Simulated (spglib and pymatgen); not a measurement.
Simulated powder pattern, Cu Kα1, λ = 1.54056 Å (kinematic, ideal powder, no thermal factors, no anomalous dispersion; the 14 strongest lines at most, above 1 %, up to 2θ = 90°):

```
2θ (°)  I/Imax (%)
------  ----------
22.67          4.9
25.28          5.9
31.94          100
39.80           53
40.89          1.7
45.29           12
51.91           25
61.85           28
67.34           22
72.25          8.7
75.19          8.1
85.80          5.6
88.63          5.5
89.52           10
```

Question: Pick the candidate that matches the pattern.
A) NdCuSn, P6₃mc (No. 186), a = b = 4.5831 Å, c = 7.6569 Å, α = β = 90.00°, γ = 120.00°
B) NdCuSn, P6₃/mmc (No. 194), a = b = 4.5263 Å, c = 8.0021 Å, α = β = 90.00°, γ = 120.00°
C) NdMgSn, I4/mmm (No. 139), a = b = 4.5023 Å, c = 16.2164 Å, α = β = γ = 90.00°
D) NdAgSn, P6₃mc (No. 186), a = b = 4.7843 Å, c = 7.6848 Å, α = β = 90.00°, γ = 120.00°

Answer: B, NdCuSn, P6₃/mmc (No. 194), a = b = 4.5263 Å, c = 8.0021 Å, α = β = 90.00°, γ = 120.00°

Other candidates: NdCuSn, DFT-relaxed, Materials Project mp-20774; NdMgSn, DFT-relaxed, Materials Project mp-1077034; NdAgSn, DFT-relaxed, Materials Project mp-4808.

Coordinates from mp-1071618 of the Materials Project (computed, not measured). Analysis: spglib and pymatgen, 0.01 Å.
